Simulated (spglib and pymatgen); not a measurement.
**K in Fm-3m**

```cif
data_K4
_chemical_formula_sum 'K4'
_space_group_name_H-M_alt 'Fm-3m'
_space_group_IT_number 225
_space_group_name_Hall '-F 4 2 3'
_cell_length_a 6.78375
_cell_length_b 6.78375
_cell_length_c 6.78375
_cell_angle_alpha 90.000
_cell_angle_beta 90.000
_cell_angle_gamma 90.000
loop_
_atom_site_label
_atom_site_type_symbol
_atom_site_symmetry_multiplicity
_atom_site_Wyckoff_symbol
_atom_site_fract_x
_atom_site_fract_y
_atom_site_fract_z
_atom_site_occupancy
K1 K 4 a 0.00000 0.00000 0.00000 1
```

Task: Describe the stacking of atomic layers parallel to (110) and the surface mesh of an ideal cut.

Result: Surface mesh 4.797 Å × 6.784 Å, angle 90.0°, area 32.54 Å². The stacking repeats (up to a lateral shift) every 2.398 Å. Layers (atoms within 0.1 Å grouped), per mesh:

```csv
layer,height (Å),atoms,gap to next (Å)
1,0.00,K,2.40
```

Structure: Materials Project mp-10157, relaxed with DFT. By spglib and pymatgen, symprec 0.01 Å.
